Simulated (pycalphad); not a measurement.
**Effect of Al content in Mg-Al**

CALPHAD calculation (pycalphad, COST 507 light-alloy database (1999)), 1 atm. The database dates from 1999; later assessments differ in places, in temperatures and in the compounds included. Phase fractions are per mole of atoms.

```
alloy              liquidus (°C)  first solid  solidus (°C)           phases at 277 °C
-----------------  -------------  -----------  ------------  -------------------------
Mg-0.75Al (at.%)             646          hcp           636                   hcp 1.00
Mg-3.01Al (at.%)             633          hcp           589                   hcp 1.00
Mg-6.02Al (at.%)             616          hcp           526  hcp 0.97, ALMG_GAMMA 0.03
Mg-12.04Al (at.%)            580          hcp           436  hcp 0.80, ALMG_GAMMA 0.20
```

Database names, with the compositions (at.%) that they take in these runs: ALMG_GAMMA: Mg 59 Al 40.
